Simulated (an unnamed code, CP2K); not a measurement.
Code comparison for CoAgO2 (P1, 8 atoms in the cell)

Self-consistent single point.

```
CELL_PARAMETERS angstrom
      2.86152     0.00000     0.00000
     -1.43076     2.47815     0.00000
      0.00000     0.00000    12.28569
ATOMIC_POSITIONS crystal
  Co 0.00153 0.98902 0.99820
  Co 0.03215 0.02227 0.49548
  Ag 0.68736 0.34028 0.75363
  Ag 0.31118 0.65315 0.24952
  O  0.67104 0.36091 0.57886
  O  0.34046 0.66906 0.43044
  O  0.31234 0.65170 0.07399
  O  0.64395 0.31361 0.91987
```

Shared settings, as the unnamed code writes them: kpoints.mp_grid.grid = 6 6 2; scf.occupations.method = fixed. Potentials and cutoffs stand in the table.

```json
[
 {"code": "CP2K", "model": "PBEsol, GPW, DZVP-MOLOPT-SR-GTH basis, GTH-PBE potentials (GTH_POTENTIALS)", "pressure (GPa)": "1.56", "gap on the mesh (eV)": "0.179", "cutoff": "grid 600 Ry"},
 {"code": "unnamed code", "model": "PBEsol, PAW files made with PBE", "pressure (GPa)": "-1.12", "gap on the mesh (eV)": "0.177", "cutoff": "default"}
]
```

Gaps are read on the mesh.

On the unnamed code's run: spin polarisation is off, so a magnetic state, if there is one, cannot be reached.

The spread over the programs that give each value: pressure within 2.68 GPa; gap on the mesh within 0.002 eV.

CP2K uses small atom-centred bases, whose incompleteness enters pressures, forces and empty levels differently from a plane-wave cutoff. The unnamed code's pressure is given at a fixed set of plane waves, as the other plane-wave codes print theirs; with its correction for the finite basis it is -0.66 GPa (the shift of 0.46 GPa shows how far the cutoff is from converged).

The starting cell comes from a database of computed structures (which also holds hypothetical and non-ambient phases and stackings), without a prior relaxation at this level. Its atoms were displaced at random from the sites of space group no. 194.

Keys are those of the unnamed code.
